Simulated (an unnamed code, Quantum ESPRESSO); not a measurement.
# Mode couplings of ZrZn in the Bh ordering in a second program, part 2 of 5

Each step names its level of theory.

So far. Step 2 (Tight relaxation): The largest force is now zero by symmetry and the largest stress component 0.0090 GPa. Step 3 (Ground state with pw.x): With these potentials, mesh and smearing the cell is at 0.19 GPa. The relaxed cell has a = 2.885, c = 4.876 Å (conventional setting).

The structure was built from a prototype and need not be the compound's stable phase.

## (4) Second program, linear response: Gaussian smearing of 0.2 eV

Level of this step: DFT LDA, scalar-relativistic, plane waves, GBRV ultrasoft pseudopotentials (Quantum ESPRESSO).

ph.x gives each mode's frequency and linewidth; λ of a mode follows from Gaussian double-delta sums over the k mesh, here at four widths.

ph.in

```
phonons and couplings
&inputph
   prefix = 'x'
   outdir = './tmp'
   tr2_ph = 1.0d-15
   fildyn = 'x.dyn'
   fildvscf = 'dvscf'
   ldisp = .true.
   nq1 = 2
   nq2 = 2
   nq3 = 2
   electron_phonon = 'simple'
   el_ph_ngauss = 0
   el_ph_sigma = 0.00734986
   el_ph_nsigma = 4
   alpha_mix(1) = 0.5
   amass(1) = 65.38
   amass(2) = 91.224
/
```

Started as:

```bash
OMP_NUM_THREADS=1 mpirun -n 4 ph.x -nk 4 -in ph.in > ph.x.log
```

What it wrote:

```text
[banner, memory and clock lines left out]
Program PHONON v.7.5

     ./tmp/x.save/

     IMPORTANT: XC functional enforced from input :
     Exchange-correlation= PZ
                           (   1   1   0   0   0   0   0)
     Any further DFT definition will be discarded
     Please, verify this is what you really want

     G-vector sticks info

     Check: negative core charge=   -0.000001

     negative rho (up, down):  5.922E-02 0.000E+00
     Reading collected, re-writing distributed wavefunctions in ./tmp/

     Dynamical matrices for ( 2, 2, 2)  uniform grid of q-points
     (   4 q-points):
       N         xq(1)         xq(2)         xq(3)
       1   0.000000000   0.000000000   0.000000000
       2   0.000000000   0.000000000  -0.295820871
       3   0.000000000  -0.577350269   0.000000000
       4   0.000000000  -0.577350269  -0.295820871

     Number and degeneracy of irreps per q-point
       N         xq(1)         xq(2)         xq(3)   N irreps
       1   0.000000000   0.000000000   0.000000000       4
        2   2   1   1
       2   0.000000000   0.000000000  -0.295820871       4
        1   1   2   2
       3   0.000000000  -0.577350269   0.000000000       6
     No degeneracy
       4   0.000000000  -0.577350269  -0.295820871       6
     No degeneracy

     Saving dvscf to file. Distribute only q points, not irreducible representations.

     Calculation of q =    0.0000000   0.0000000   0.0000000

     phonons and couplings

     bravais-lattice index     =            4
     lattice parameter (alat)  =       5.4513  a.u.
     unit-cell volume          =     237.1177 (a.u.)^3
     number of atoms/cell      =            2
     number of atomic types    =            2
     kinetic-energy cut-off    =      52.0000  Ry
     charge density cut-off    =     416.0000  Ry
     convergence threshold     =      1.0E-15
     beta                      =       0.5000
     number of iterations used =            4
     Exchange-correlation= PZ
                           (   1   1   0   0   0   0   0)

     celldm(1)=    5.45127  celldm(2)=    0.00000  celldm(3)=    1.69021
     celldm(4)=    0.00000  celldm(5)=    0.00000  celldm(6)=    0.00000

     crystal axes: (cart. coord. in units of alat)
               a(1) = (  1.0000  0.0000  0.0000 )
               a(2) = ( -0.5000  0.8660  0.0000 )
               a(3) = (  0.0000  0.0000  1.6902 )

     reciprocal axes: (cart. coord. in units 2 pi/alat)
               b(1) = (  1.0000  0.5774 -0.0000 )
               b(2) = (  0.0000  1.1547  0.0000 )
               b(3) = (  0.0000 -0.0000  0.5916 )

     Atoms inside the unit cell:

     Cartesian axes

     site n.  atom      mass           positions (alat units)
        1  Zn     65.3800   tau(    1) = (   -0.00000    0.57735    0.42255  )
        2  Zr     91.2240   tau(    2) = (    0.50000    0.28868    1.26766  )

     Computing dynamical matrix for
                    q = (   0.0000000   0.0000000   0.0000000 )

     13 Sym.Ops. (with q -> -q+G )

     G cutoff =  313.1326  (  34061 G-vectors)     FFT grid: ( 36, 36, 60)
     G cutoff =  156.5663  (  12079 G-vectors)  smooth grid: ( 25, 25, 48)

     number of k points=    30  Gaussian smearing, width (Ry)=  0.0147

     PseudoPot. # 1 for Zn read from file:
     ./pseudo/Zn.upf
     Pseudo is Ultrasoft, Zval = 20.0
     Using radial grid of  943 points,  6 beta functions with:
                l(1) =   0
                l(2) =   0
                l(3) =   1
                l(4) =   1
                l(5) =   2
                l(6) =   2
     Q(r) pseudized with  8 coefficients,  rinner =    1.100   1.100   1.100
                                                       1.100   1.100

     PseudoPot. # 2 for Zr read from file:
     ./pseudo/Zr.upf
     Pseudo is Ultrasoft + core correction, Zval = 12.0
     Using radial grid of  887 points,  6 beta functions with:
                l(1) =   0
                l(2) =   0
                l(3) =   1
                l(4) =   1
                l(5) =   2
                l(6) =   2
     Q(r) pseudized with  6 coefficients,  rinner =    1.200   1.200   1.200
                                                       1.200   1.200

     Mode symmetry, D_3h (-62m) point group:

     Atomic displacements:
     There are    4 irreducible representations

     Representation     1      2 modes -  To be done

     Representation     2      2 modes -  To be done

     Representation     3      1 modes -  To be done

     Representation     4      1 modes -  To be done

     Alpha used in Ewald sum =   2.8000

     negative rho (up, down):  5.922E-02 0.000E+00

     Representation #   1 modes #   1   2

     Self-consistent Calculation

     Pert. #  1: Fermi energy shift (Ry) =     3.2526E-19     1.2539E-37
     Pert. #  2: Fermi energy shift (Ry) =     3.9754E-19     6.2693E-38

      thresh= 1.000E-02 alpha_mix =  0.500 |ddv_scf|^2 =  9.553E-07

     Pert. #  1: Fermi energy shift (Ry) =     9.9385E-20    -6.1224E-40
     Pert. #  2: Fermi energy shift (Ry) =     1.4456E-19    -2.4489E-40

      thresh= 9.774E-05 alpha_mix =  0.500 |ddv_scf|^2 =  3.479E-08

     Pert. #  1: Fermi energy shift (Ry) =     9.0350E-20    -1.5306E-40
     Pert. #  2: Fermi energy shift (Ry) =     3.6140E-20    -6.1224E-41

      thresh= 1.865E-05 alpha_mix =  0.500 |ddv_scf|^2 =  1.402E-09

     Pert. #  1: Fermi energy shift (Ry) =     1.8070E-19     4.5918E-41
     Pert. #  2: Fermi energy shift (Ry) =     9.0350E-20     4.5918E-41

      thresh= 3.744E-06 alpha_mix =  0.500 |ddv_scf|^2 =  3.039E-12

     Pert. #  1: Fermi energy shift (Ry) =    -3.9754E-19    -2.3915E-42
     Pert. #  2: Fermi energy shift (Ry) =    -1.8070E-20    -9.5662E-43

      thresh= 1.743E-07 alpha_mix =  0.500 |ddv_scf|^2 =  1.368E-13

     Pert. #  1: Fermi energy shift (Ry) =    -1.5360E-19    -2.3915E-43
     Pert. #  2: Fermi energy shift (Ry) =     5.4210E-20    -1.1958E-43

      thresh= 3.698E-08 alpha_mix =  0.500 |ddv_scf|^2 =  3.749E-15

     Pert. #  1: Fermi energy shift (Ry) =     7.2280E-20     4.7831E-43
     Pert. #  2: Fermi energy shift (Ry) =     6.3245E-20     2.3915E-43

      thresh= 6.123E-09 alpha_mix =  0.500 |ddv_scf|^2 =  8.663E-17

     End of self-consistent calculation

     Convergence has been achieved

     Representation #   2 modes #   3   4

     Self-consistent Calculation

     Pert. #  1: Fermi energy shift (Ry) =    -1.3733E-18     6.2693E-38
     Pert. #  2: Fermi energy shift (Ry) =    -1.0119E-18     3.1347E-38

      thresh= 1.000E-02 alpha_mix =  0.500 |ddv_scf|^2 =  1.626E-05

[...]
thresh= 4.033E-04 alpha_mix =  0.500 |ddv_scf|^2 =  1.775E-06

[...]
1.200   1.200

     atomic species   valence    mass     pseudopotential
     Zn               20.00    65.38000     Zn( 1.00)
     Zr               12.00    91.22400     Zr( 1.00)

     12 Sym. Ops. (no inversion) found

   Cartesian axes

     site n.     atom                  positions (alat units)
         1        Zn     tau(   1) = (  -0.0000000   0.5773503   0.4225530  )
         2        Zr     tau(   2) = (   0.5000000   0.2886751   1.2676590  )

     number of k points=   126  Gaussian smearing, width (Ry)=  0.0147

     Number of k-points >= 100: set verbosity='high' to print them.

     Dense  grid:    34061 G-vectors     FFT dimensions: (  36,  36,  60)

     Smooth grid:    12079 G-vectors     FFT dimensions: (  25,  25,  48)

     Check: negative core charge=   -0.000001

     The potential is recalculated from file :
     ./tmp/_ph0/x.q_4/x.save/charge-density

     negative rho (up, down):  5.922E-02 0.000E+00
     Starting wfcs are   26 atomic wfcs

     Band Structure Calculation
     Davidson diagonalization with overlap

     ethr =  3.13E-11,  avg # of iterations = 13.4

     End of band structure calculation

     Number of k-points >= 100: set verbosity='high' to print the bands.

     the Fermi energy is    14.7624 ev

     Writing config to output data dir ./tmp/_ph0/x.q_4/x.save/ :
     XML data file

     phonons and couplings

     bravais-lattice index     =            4
     lattice parameter (alat)  =       5.4513  a.u.
     unit-cell volume          =     237.1177 (a.u.)^3
     number of atoms/cell      =            2
     number of atomic types    =            2
     kinetic-energy cut-off    =      52.0000  Ry
     charge density cut-off    =     416.0000  Ry
     convergence threshold     =      1.0E-15
     beta                      =       0.5000
     number of iterations used =            4
     Exchange-correlation= PZ
                           (   1   1   0   0   0   0   0)

     celldm(1)=    5.45127  celldm(2)=    0.00000  celldm(3)=    1.69021
     celldm(4)=    0.00000  celldm(5)=    0.00000  celldm(6)=    0.00000

     crystal axes: (cart. coord. in units of alat)
               a(1) = (  1.0000  0.0000  0.0000 )
               a(2) = ( -0.5000  0.8660  0.0000 )
               a(3) = (  0.0000  0.0000  1.6902 )

     reciprocal axes: (cart. coord. in units 2 pi/alat)
               b(1) = (  1.0000  0.5774 -0.0000 )
               b(2) = (  0.0000  1.1547  0.0000 )
               b(3) = (  0.0000 -0.0000  0.5916 )

     Atoms inside the unit cell:

     Cartesian axes

     site n.  atom      mass           positions (alat units)
        1  Zn     65.3800   tau(    1) = (   -0.00000    0.57735    0.42255  )
        2  Zr     91.2240   tau(    2) = (    0.50000    0.28868    1.26766  )

     Computing dynamical matrix for
                    q = (   0.0000000  -0.5773503  -0.2958209 )

      5 Sym.Ops. (with q -> -q+G )

     G cutoff =  313.1326  (  34061 G-vectors)     FFT grid: ( 36, 36, 60)
     G cutoff =  156.5663  (  12079 G-vectors)  smooth grid: ( 25, 25, 48)

     number of k points=   126  Gaussian smearing, width (Ry)=  0.0147

     PseudoPot. # 1 for Zn read from file:
     ./pseudo/Zn.upf
     Pseudo is Ultrasoft, Zval = 20.0
     Using radial grid of  943 points,  6 beta functions with:
[...]
l(5) =   2
                l(6) =   2
     Q(r) pseudized with  8 coefficients,  rinner =    1.100   1.100   1.100
                                                       1.100   1.100

     PseudoPot. # 2 for Zr read from file:
     ./pseudo/Zr.upf
     Pseudo is Ultrasoft + core correction, Zval = 12.0
     Using radial grid of  887 points,  6 beta functions with:
                l(1) =   0
                l(2) =   0
                l(3) =   1
                l(4) =   1
                l(5) =   2
                l(6) =   2
     Q(r) pseudized with  6 coefficients,  rinner =    1.200   1.200   1.200
                                                       1.200   1.200

     Atomic displacements:
     There are    6 irreducible representations

     Representation     1      1 modes -  To be done

     Representation     2      1 modes -  To be done

     Representation     3      1 modes -  To be done

     Representation     4      1 modes -  To be done

     Representation     5      1 modes -  To be done

     Representation     6      1 modes -  To be done

     Alpha used in Ewald sum =   2.8000

     negative rho (up, down):  5.922E-02 0.000E+00

     Representation #   1 mode #   1

     Self-consistent Calculation

[...]
End of self-consistent calculation

     Convergence has been achieved

     Representation #   2 mode #   2

     Self-consistent Calculation

[...]
End of self-consistent calculation

     Convergence has been achieved

     Representation #   3 mode #   3

     Self-consistent Calculation

[...]
End of self-consistent calculation

     Convergence has been achieved

     Representation #   4 mode #   4

     Self-consistent Calculation

[...]
End of self-consistent calculation

     Convergence has been achieved

     Representation #   5 mode #   5

     Self-consistent Calculation

[...]
End of self-consistent calculation

     Convergence has been achieved

     Representation #   6 mode #   6

     Self-consistent Calculation

[...]
thresh= 1.089E-04 alpha_mix =  0.500 |ddv_scf|^2 =  4.720E-08

      thresh= 2.173E-05 alpha_mix =  0.500 |ddv_scf|^2 =  1.139E-09

      thresh= 3.375E-06 alpha_mix =  0.500 |ddv_scf|^2 =  2.628E-11

      thresh= 5.127E-07 alpha_mix =  0.500 |ddv_scf|^2 =  5.211E-13

      thresh= 7.219E-08 alpha_mix =  0.500 |ddv_scf|^2 =  1.507E-14

      thresh= 1.228E-08 alpha_mix =  0.500 |ddv_scf|^2 =  3.067E-15

      thresh= 5.538E-09 alpha_mix =  0.500 |ddv_scf|^2 =  1.922E-15

      thresh= 4.384E-09 alpha_mix =  0.500 |ddv_scf|^2 =  8.055E-17

     End of self-consistent calculation

     Convergence has been achieved

     Number of q in the star =    3
     List of q in the star:
          1   0.000000000  -0.577350269  -0.295820871
          2   0.500000000   0.288675135   0.295820871
          3  -0.500000000   0.288675135   0.295820871

     Diagonalizing the dynamical matrix

     q = (    0.000000000  -0.577350269  -0.295820871 )

 **************************************************************************
     freq (    1) =       2.044341 [THz] =      68.191881 [cm-1]
     freq (    2) =       2.288985 [THz] =      76.352312 [cm-1]
     freq (    3) =       4.237643 [THz] =     141.352556 [cm-1]
     freq (    4) =       4.366097 [THz] =     145.637311 [cm-1]
     freq (    5) =       5.150005 [THz] =     171.785680 [cm-1]
     freq (    6) =       5.739052 [THz] =     191.434184 [cm-1]
 **************************************************************************

     Gaussian Broadening:   0.007 Ry, ngauss=   0
     DOS =  7.184892 states/spin/Ry/Unit Cell at Ef= 14.784167 eV
     double delta at Ef = 79.664627
[...]
Gaussian Broadening:   0.015 Ry, ngauss=   0
     DOS =  7.464386 states/spin/Ry/Unit Cell at Ef= 14.762377 eV
     double delta at Ef =168.405884
[...]
Gaussian Broadening:   0.022 Ry, ngauss=   0
     DOS =  7.488533 states/spin/Ry/Unit Cell at Ef= 14.758715 eV
     double delta at Ef =145.105978
[...]
lambda(    5)=  0.1461   gamma=   27.71 GHz
     lambda(    6)=  0.2937   gamma=   69.18 GHz

     Gaussian Broadening:   0.029 Ry, ngauss=   0
     DOS =  7.587927 states/spin/Ry/Unit Cell at Ef= 14.762775 eV
     double delta at Ef =132.004421
     lambda(    1)=  0.1562   gamma=    4.73 GHz
     lambda(    2)=  0.0706   gamma=    2.68 GHz
     lambda(    3)=  0.2666   gamma=   34.69 GHz
     lambda(    4)=  0.2172   gamma=   30.01 GHz
     lambda(    5)=  0.1220   gamma=   23.44 GHz
     lambda(    6)=  0.2179   gamma=   52.00 GHz
```

This step gave:

- highest frequency, solved or plainly interpolated: 211.8 cm⁻¹
- omega log against width: 13.17, 16.6, 16.12, 15.55 meV, at widths 0.1 to 0.4 eV

As ph.x prints them, no sum rule imposed; at the zone centre the sum is no linewidth. Double-delta sums:

```tsv
q1	q2	q3	star	mode	omega (meV)	lambda_q, sigma 0.1 eV	lambda_q, sigma 0.2 eV	lambda_q, sigma 0.3 eV	lambda_q, sigma 0.4 eV	half width at sigma 0.2 (meV)
0	0	0	1	1	-1.339	0	0	0	0	0
0	0	0	1	2	-1.265	0	0	0	0	1.65e-4
0	0	0	1	3	-1.265	0	0	0	0	1.65e-4
0	0	0	1	4	13.32	0.011	0.0286	0.0308	0.0281	0.008768
0	0	0	1	5	13.32	0.011	0.0286	0.0308	0.0281	0.008768
0	0	0	1	6	26.26	0	0.0015	0.0026	0.003	0.00182
0	0	-0.5	1	1	9.37	0.0191	0.0105	0.0144	0.0223	0.001572
0	0	-0.5	1	2	9.37	0.0191	0.0105	0.0144	0.0223	0.001572
0	0	-0.5	1	3	9.475	3.00e-4	0.0023	0.0093	0.0159	3.31e-4
0	0	-0.5	1	4	9.475	3.00e-4	0.0023	0.0093	0.0159	3.31e-4
0	0	-0.5	1	5	18.61	0.0088	0.0112	0.0274	0.0356	0.0067
0	0	-0.5	1	6	20.74	0.0173	0.0074	0.0075	0.0094	0.005459
0	-0.5	0	3	1	7.236	0.2627	0.3045	0.2948	0.2975	0.0275
0	-0.5	0	3	2	14.37	0.0019	0.0313	0.0617	0.0763	0.01112
0	-0.5	0	3	3	16.19	0	0.0114	0.0449	0.0702	0.005128
0	-0.5	0	3	4	17.73	0.067	0.1162	0.1706	0.2096	0.06299
0	-0.5	0	3	5	21.95	0.0946	0.5506	0.4895	0.4061	0.4571
0	-0.5	0	3	6	22.8	0	0.0016	0.0095	0.0213	0.001406
0	-0.5	-0.5	3	1	8.455	0.1778	0.1813	0.1564	0.1562	0.02233
0	-0.5	-0.5	3	2	9.466	0.0339	0.0417	0.0632	0.0706	0.006452
0	-0.5	-0.5	3	3	17.53	0.1052	0.5244	0.3737	0.2666	0.2776
0	-0.5	-0.5	3	4	18.06	0.0325	0.2864	0.249	0.2172	0.161
0	-0.5	-0.5	3	5	21.3	0.1917	0.1907	0.1461	0.122	0.1491
0	-0.5	-0.5	3	6	23.73	0.0806	0.4042	0.2937	0.2179	0.3925
```

Mean over the q mesh without its centre; few wavevectors enter, so none of the widths can be taken as converged. Coupling constant λ, lambda against Gaussian width:

```tsv
Gaussian width (eV)	coupling constant λ, lambda
0.100	0.458
0.200	1.14
0.300	1.02
0.400	0.931
```

λ runs from 0.458 at 0.1 eV to 0.931 at 0.4 eV.

[end of part 2 of 5]

[Logs are printed without paths, hosts, clocks, repeated set-up lines and the standing remarks that a program may print on its own settings, such as how far it seeks lower states.]

[Hosts, paths, dates, database ids (printed as entryN), source tags and the programs' standing remarks are cut or masked in the printed files.]
